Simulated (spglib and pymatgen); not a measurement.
**Sr2Al7Ge: a form to analyse**

A powder of Sr$_{2}$Al$_{7}$Ge is tetragonal.

Simulated powder pattern, Mo Kα, λ = 0.71073 Å (kinematic, ideal powder, no thermal factors, no anomalous dispersion; the 18 strongest lines at most, above 1 %, up to 2θ = 45°):

| 2θ (°) | I/Imax (%) |
|---|---|
| 3.67 | 13 |
| 7.35 | 11 |
| 9.83 | 13 |
| 12.90 | 39 |
| 14.33 | 90 |
| 14.86 | 100 |
| 18.28 | 61 |
| 20.61 | 44 |
| 23.31 | 48 |
| 25.74 | 14 |
| 25.97 | 22 |
| 27.68 | 37 |
| 29.78 | 11 |
| 30.05 | 27 |
| 35.11 | 16 |
| 35.17 | 13 |
| 38.32 | 13 |
| 39.87 | 10 |

### Question
Index the lines and give the lattice centring and cell parameters.

### Answer
Centring P, a = 4.4731 Å, b = 4.4731 Å, c = 11.0878 Å, α = 90.00°, β = 90.00°, γ = 90.00°. Lines: 3.67° (001), 7.35° (002), 9.83° (101), 12.90° (110), 14.33° (103), 14.86° (112), 18.28° (200), 20.61° (105), 23.31° (213), 25.74° (116), 25.97° (220), 27.68° (215), 29.78° (303), 30.05° (312), 35.11° (208), 35.17° (323), 38.32° (325), 39.87° (228). The structure behind the pattern has space group P4mm (No. 99); the lines alone need not fix it.

Coordinates from mp-1218856 of the Materials Project (computed, not measured). (spglib and pymatgen; tolerance 0.01 Å.)
